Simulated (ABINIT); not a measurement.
# Input and output of a self-consistent single point for F2 (C2/c, 4 atoms in the cell) (ABINIT)

Method: PBEsol, norm-conserving pseudopotentials (PseudoDojo nc-sr-04 PBEsol standard) (plane waves; ABINIT).

This input was run:

```
# F2, PseudoDojo nc-sr-04 PBEsol standard
pp_dirpath "./"
pseudos "F.upf"
acell 5.6829902946 5.6829902946 12.5130291742
rprim
         0.8500357095   -0.5267250636    0.0000000000
         0.8500357095    0.5267250636   -0.0000000000
        -0.0848900812   -0.0000000000    0.9963903222
natom 4
ntypat 1
znucl 9
typat 1 1 1 1
xcart
         6.6648558572    0.9563828091    7.4552822654
         1.9344014545   -0.9563828091    5.0125789049
         1.4032854234    0.9563828091   11.2465094900
         7.1959718882   -0.9563828091    1.2213516802
ecut 42 Ha
ixc -116133
occopt 1
nband 18
kptopt 1
ngkpt 10 10 4
nshiftk 1
shiftk 0 0 0
nstep 50
tolvrs 1.0e-10
diemac 6
prtwf 0
prtden 0
prtvol 1
enunit 2
```

Output (repeated stretches shortened):

```
 Symmetries : space group C2/c (# 15); Bravais mC (1-face-center monocl.)

 -outvars: echo values of preprocessed input variables --------
            acell      5.6829902946E+00  5.6829902946E+00  1.2513029174E+01 Bohr
           diemac      6.00000000E+00
             ecut      4.20000000E+01 Hartree
           enunit           2
              ixc     -116133
         kptrlatt       10    0    0      0   10    0      0    0    4
          kptrlen      5.00521167E+01
            natom           4
            nband          18
            ngfft          36      36      75
             nkpt         117
            nstep          50
             nsym           4
           ntypat           1
            rprim      8.5003570950E-01 -5.2672506360E-01  0.0000000000E+00
                       8.5003570950E-01  5.2672506360E-01 -0.0000000000E+00
                      -8.4890081200E-02 -0.0000000000E+00  9.9639032220E-01
          spgroup          15
           tolvrs      1.00000000E-10
            typat      1  1  1  1
             xred      5.9582999997E-01  9.1532999998E-01  5.9795999999E-01
                       4.0417000002E-01  8.4670000018E-02  4.0203999998E-01
                       8.4670000018E-02  4.0417000002E-01  9.0203999998E-01
                       9.1532999998E-01  5.9582999997E-01  9.7959999991E-02
            znucl        9.00000

== DATASET  1 ==================================================================

 Real(R)+Recip(G) space primitive vectors, cartesian coordinates (Bohr,Bohr^-1):
 R(1)=  4.8307447 -2.9933734  0.0000000  G(1)=  0.1035037 -0.1670356  0.0088183
 R(2)=  4.8307447  2.9933734  0.0000000  G(2)=  0.1035037  0.1670356  0.0088183
 R(3)= -1.0622321  0.0000000 12.4678612  G(3)=  0.0000000  0.0000000  0.0802062
 Unit cell volume ucvol=  3.6057610E+02 bohr^3
 Angles (23,13,12)=  9.41380370E+01  9.41380370E+01  6.35688929E+01 degrees

 getcut: wavevector=  0.0000  0.0000  0.0000  ngfft=  36  36  75
         ecut(hartree)=     42.000   => boxcut(ratio)=   2.02735

12 -116133 2 -1 832                           pspcod,pspxc,lmax,lloc,mmax
     nproj     2     2     1

   5.48603470E+02                                ecore*ucvol(ha*bohr**3)

 newkpt: prtvol=0 or 1, do not print more k-points.
_setup2: Arith. and geom. avg. npw (full set) are    4687.603    4687.596

--- !BeginCycle
solver: {iscf: 7, nstep: 50, nline: 4, wfoptalg: 0, }
tolerances: {tolvrs: 1.00E-10, }
...

     iter   Etot(hartree)      deltaE(h)  residm     vres2
 ETOT  1  -97.741562707430    -9.774E+01 3.037E-01 8.231E+01
 ETOT  2  -97.881587566396    -1.400E-01 7.848E-03 1.435E+01
 ETOT  3  -97.884521551474    -2.934E-03 2.208E-03 7.829E-01
 ETOT  4  -97.884581265708    -5.971E-05 9.936E-04 9.761E-02
 ETOT  5  -97.884600917869    -1.965E-05 3.649E-04 7.108E-03
 ETOT  6  -97.884602766016    -1.848E-06 4.492E-04 3.406E-04
 ETOT  7  -97.884602835197    -6.918E-08 1.307E-04 7.677E-07
 ETOT  8  -97.884602835231    -3.467E-11 5.346E-04 3.675E-08
 ETOT  9  -97.884602835236    -4.277E-12 1.102E-04 1.198E-09
 ETOT 10  -97.884602835235     1.421E-13 3.393E-04 2.838E-11

 At SCF step   10       vres2   =  2.84E-11 < tolvrs=  1.00E-10 =>converged.

 Cartesian components of stress tensor (hartree/bohr^3)
  sigma(1 1)= -4.98636693E-05  sigma(3 2)=  0.00000000E+00
  sigma(2 2)= -3.03363490E-05  sigma(3 1)= -6.87317682E-06
  sigma(3 3)=  4.93784559E-05  sigma(2 1)=  0.00000000E+00

 ----iterations are completed or convergence reached----

 reduced coordinates (array xred) for    4 atoms
       0.595829999974      0.915329999980      0.597959999991
       0.404170000023      0.084670000018      0.402039999983
       0.084670000018      0.404170000023      0.902039999983
       0.915329999980      0.595829999974      0.097959999991
 cartesian forces (eV/Angstrom) at end:
    1      0.00786380033194     0.12804155802811    -0.25670130271138
    2     -0.00786380033194    -0.12804155802811     0.25670130271138
    3     -0.00786380033194     0.12804155802811     0.25670130271138
    4      0.00786380033194    -0.12804155802811    -0.25670130271138
 frms,max,avg= 1.6568247E-01 2.5670130E-01   0.000E+00  0.000E+00  0.000E+00 e/A
 length scales=  5.682990294600  5.682990294600 12.513029174200 bohr
              =  3.007308940540  3.007308940540  6.621609849408 angstroms
 Fermi (or HOMO) energy (hartree) =  -0.13788   Average Vxc (hartree)=  -0.31689
 Eigenvalues (hartree) for nkpt= 117  k points:
 kpt#   1, nband= 18, wtk=  0.00250, kpt=  0.0000  0.0000  0.0000 (reduced coord)
  -1.06191   -1.05470   -0.83280   -0.81192   -0.40001   -0.35894   -0.26030   -0.25719
  -0.25347   -0.25160   -0.15636   -0.14453   -0.14002   -0.13788   -0.04728   -0.00670
   0.22039    0.31047
 prteigrs : prtvol=0 or 1, do not print more k-points.

 Fermi (or HOMO) energy (eV) =  -3.75183   Average Vxc (eV)=  -8.62314
 Eigenvalues (   eV  ) for nkpt= 117  k points:
 kpt#   1, nband= 18, wtk=  0.00250, kpt=  0.0000  0.0000  0.0000 (reduced coord)
 -28.89595  -28.69977  -22.66152  -22.09348  -10.88480   -9.76721   -7.08323   -6.99837
  -6.89723   -6.84647   -4.25474   -3.93299   -3.81027   -3.75183   -1.28645   -0.18218
   5.99712    8.44836
 prteigrs : prtvol=0 or 1, do not print more k-points.

--- !EnergyTerms
comment             : Components of total free energy in Hartree
kinetic             :  6.29618378020038E+01
hartree             :  3.32100446183732E+01
xc                  : -2.12211444051193E+01
Ewald energy        : -5.65066577887666E+01
psp_core            :  1.52146376438923E+00
local_psp           : -1.08184565912273E+02
non_local_psp       : -9.66558091384229E+00
total_energy        : -9.78846028352354E+01
total_energy_eV     : -2.66357550173324E+03
band_energy         : -1.24272612005396E+01
...

-Cartesian components of stress tensor (GPa)         [Pressure=  3.0227E-01 GPa]
- sigma(1 1)= -1.46703955E+00  sigma(3 2)=  0.00000000E+00
- sigma(2 2)= -8.92526051E-01  sigma(3 1)= -2.02215810E-01
- sigma(3 3)=  1.45276408E+00  sigma(2 1)=  0.00000000E+00

 Calculation completed.
```

The run converged in 10 iterations.

The starting cell comes from a database of computed structures (which also holds hypothetical and non-ambient phases and stackings), without a prior relaxation at this level.

Cost on one core of a shared machine: roughly 7 min.
